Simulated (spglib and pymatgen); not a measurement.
Simulated powder pattern, Co Kα, λ = 1.79026 Å (kinematic, ideal powder, no thermal factors, no anomalous dispersion; the 14 strongest lines at most, above 1 %, up to 2θ = 90°):

```
2θ (°)  I/Imax (%)
------  ----------
22.33           25
30.03          100
37.74          7.6
39.90           76
42.98           24
48.96          9.3
53.59          6.4
58.51          7.7
60.08           60
62.41           15
70.80           15
76.69           18
78.30           13
86.07           12
```

**Question.** Which structure gives this pattern?
A) LuAsO4, I4₁/amd, origin choice 1 (No. 141), a = b = 6.9107 Å, c = 6.2190 Å, α = β = γ = 90.00°
B) Ca4As2O, I4/mmm (No. 139), a = b = 4.5461 Å, c = 15.4064 Å, α = β = γ = 90.00°
C) Sr4As2O, I4/mmm (No. 139), a = b = 4.8578 Å, c = 16.3489 Å, α = β = γ = 90.00°
D) LuIO, P4/nmm, origin choice 1 (No. 129), a = b = 3.8383 Å, c = 9.3455 Å, α = β = γ = 90.00°

**Answer.** A, LuAsO4, I4₁/amd, origin choice 1 (No. 141), a = b = 6.9107 Å, c = 6.2190 Å, α = β = γ = 90.00°

Other candidates: Ca4As2O, DFT-relaxed, Materials Project mp-8789; Sr4As2O, DFT-relaxed, Materials Project mp-8299; LuIO, DFT-relaxed, Materials Project mp-973585.

The structure is the DFT-relaxed one (GGA, GGA+U or r2SCAN) of Materials Project entry mp-7644. By spglib and pymatgen, symprec 0.01 Å.
